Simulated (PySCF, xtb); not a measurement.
Al(H)2(iPr) (C3H9Al), SMILES C[CH](C)[AlH2].

GFN2-xTB run with xtb 6.7.1 at its own geometry gives an orbital gap of 4.22 eV and a dipole moment of 1.34 D.

The structure is a stationary point at ωB97X-D3(BJ)/def2-SVP. The structure was generated by enumeration; whether it is a known compound was not checked.

### Question
What does PBE/def2-TZVP in PySCF give? (The exact figures need the calculation; the answer reports its results.)

### Answer
gap 3.84 eV (levels -5.99 and -2.15 eV), dipole 0.75 D.
